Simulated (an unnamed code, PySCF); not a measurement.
Al2(mu-Cl)2(H)4 (Al₂Cl₂H₄), SMILES [AlH2][Cl].[AlH2][Cl] (of the two monomers; the molecule is their bridged dimer), neutral, multiplicity 1. Atoms are numbered in the order given.

```xyz
8

Al     0.0000     0.0000     1.6427
Al     0.0000     0.0000    -1.6427
Cl     0.0000     1.6366     0.0000
H     -1.4169     0.0000     2.3333
H      1.4169     0.0000     2.3333
Cl     0.0000    -1.6366     0.0000
H     -1.4169     0.0000    -2.3333
H      1.4169     0.0000    -2.3333
```

Geometry optimised at PBE0-D3(BJ)/def2-SVP. The isomer is the one that the SMILES or the coordinates give; other isomers of the formula were not compared.

Vertical ionisation energy (IE) and electron affinity (EA) in eV. Rows of orbital energies are one-electron estimates. Where ΔSCF, EOM or ADC give a negative EA the extra electron is unbound and the value depends on the basis.

```csv
level,IE,EA
"−ε(HOMO), −ε(LUMO), M06-2X/def2-TZVP (PySCF)",9.59,0.30
"−ε(HOMO), −ε(LUMO), PBE/def2-TZVP (PySCF)",…,…
"ΔSCF, CAM-B3LYP/def2-SVPD (unnamed code), final states of multiplicity 2 and 2",10.68,-0.52
"ΔSCF, PBE/def2-SVPD (unnamed code), final states of multiplicity 2 and 2",9.68,-0.09
```

Q: Some entries are withheld; supply them. (An estimate is asked for; the answer gives what the named calculation found.)

A: 
- −ε(HOMO), −ε(LUMO), PBE/def2-TZVP (PySCF), IE: 7.13
- −ε(HOMO), −ε(LUMO), PBE/def2-TZVP (PySCF), EA: 1.74

Q: What vertical singlet–triplet gap does ΔSCF give with CAM-B3LYP/def2-SVPD (unnamed code) and with PBE/def2-SVPD (unnamed code)? (The exact figures need the calculation; the answer reports its results.)

A: 6.50 and 5.20 eV (triplet above singlet where positive).
